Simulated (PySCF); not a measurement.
SMILES [C]=C (C2H2), singlet, PBE0/def2-SVP optimised geometry.

```
4

C     -0.22     0.08     0.00
C     -0.88    -1.04     0.00
H      0.88     0.08     0.00
H     -0.76     1.04     0.00
```

Density from PBE0/def2-TZVP (PySCF) at that geometry.

Minimum of the electron density along straight lines between bonded atoms, close to the bond critical point (lines longer than 1.1 times the sum of covalent radii, or with two minima, are not listed):

| bond | length / Å | ρ at the minimum / e bohr⁻³ | ∇²ρ there / e bohr⁻⁵ | position (fraction from the first atom) |
|---|---|---|---|---|
| C1–C2 | 1.300 | [?] | [?] | 0.48 |
| C1–H3 | 1.098 | 0.263 | -0.89 | 0.65 |
| C1–H4 | 1.098 | 0.263 | -0.89 | 0.65 |

**Question.** Some entries are withheld; supply them.

**Answer.** 
- C1–C2, ρ at the minimum / e bohr⁻³: 0.392
- C1–C2, ∇²ρ there / e bohr⁻⁵: -1.34
